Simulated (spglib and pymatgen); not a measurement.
# NaNd(CO$_{3}$)$_{2}$: a form to analyse

This cell was written in a non-standard basis with a shifted origin.

```yaml
crystal:
  lattice:
    - [7.34824, -6.01199, -1.45340]
    - [7.41154, 2.77455, -2.27733]
    - [3.15348, 3.25231, 2.49044]
  atoms:
    - { symbol: C, position: [0.18029, 0.31197, 0.15300] }
    - { symbol: C, position: [0.93569, 0.10047, 0.86450] }
    - { symbol: C, position: [0.68029, 0.73937, 0.72560] }
    - { symbol: C, position: [0.43569, 0.44007, 0.52490] }
    - { symbol: Na, position: [0.65109, 0.32257, 0.14240] }
    - { symbol: Na, position: [0.15109, 0.78717, 0.67780] }
    - { symbol: Nd, position: [0.85089, 0.73487, 0.23010] }
    - { symbol: Nd, position: [0.35089, 0.97527, 0.98970] }
    - { symbol: O, position: [0.39869, 0.57357, 0.17880] }
    - { symbol: O, position: [0.39869, 0.57357, 0.60400] }
    - { symbol: O, position: [0.76439, 0.83347, 0.63150] }
    - { symbol: O, position: [0.64459, 0.68617, 0.99960] }
    - { symbol: O, position: [0.89869, 0.04097, 0.71140] }
    - { symbol: O, position: [0.89869, 0.04097, 0.13660] }
    - { symbol: O, position: [0.01409, 0.20727, 0.75770] }
    - { symbol: O, position: [0.51409, 0.17647, 0.78850] }
    - { symbol: O, position: [0.14459, 0.43657, 0.80760] }
    - { symbol: O, position: [0.26439, 0.04967, 0.41530] }
    - { symbol: O, position: [0.64459, 0.68617, 0.55800] }
    - { symbol: O, position: [0.14459, 0.43657, 0.24920] }
```

**Question.** Determine the space group and list the independent atoms.

**Answer.** Orthorhombic, point group mm2, Pearson symbol oP20; the primitive cell holds 20 atoms. Sites, in one of the equivalent choices of origin:

Space group Pmc2₁ (No. 26); a = 5.170 Å, b = 6.410 Å, c = 7.153 Å, α = 90.00°, β = 90.00°, γ = 90.00°

| atom | site | symmetry | x | y | z |
|---|---|---|---|---|---|
| Na | 2a | m.. | 0.0000 | 0.4823 | 0.0278 |
| Nd | 2b | m.. | 0.5000 | 0.1298 | 0.3280 |
| C | 2b | m.. | 0.5000 | 0.5802 | 0.2432 |
| C | 2a | m.. | 0.0000 | 0.0363 | 0.9986 |
| O | 2a | m.. | 0.0000 | 0.1419 | 0.4145 |
| O | 4c | 1 | 0.2874 | 0.4837 | 0.2802 |
| O | 4c | 1 | 0.2208 | 0.1252 | 0.0343 |
| O | 2b | m.. | 0.5000 | 0.2346 | 0.6648 |

Coordinates from mp-1210138 of the Materials Project (computed, not measured). (spglib and pymatgen; tolerance 0.01 Å.)
